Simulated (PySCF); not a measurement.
Gas-phase reaction: 2 InH + 4 HCl ⇌ 2 InCl₂ + 3 H₂

Method: PySCF energies plus ideal-gas RRHO corrections (1 bar). † marks an energy on the PBE0/def2-TZVP geometry and frequencies; other levels use their own. Open shells (unrestricted): InCl₂ (multiplicity 2); the rest are closed-shell singlets. In: scalar-relativistic def2 core potential, no spin-orbit coupling. InH, InCl₂: computed as isolated molecules; such fragments, hydroxides, amides, oligomers or adducts are transient or little studied in the gas.

PBE0/def2-TZVP gives ΔH°(298 K) = -320 kJ.

### Question
What do PBE/def2-TZVP†, ωB97X-V/def2-TZVP†, BLYP/def2-TZVP† give?

### Answer
PBE/def2-TZVP†: -318 kJ; ωB97X-V/def2-TZVP†: -323 kJ; BLYP/def2-TZVP†: -299 kJ. For scale, ΔH°(298 K) is -320 kJ at this level, -316 kJ at ωB97M-V/def2-TZVP†, and runs from -391 to -278 kJ over the 18 levels computed († marks an energy on the PBE0/def2-TZVP geometry).
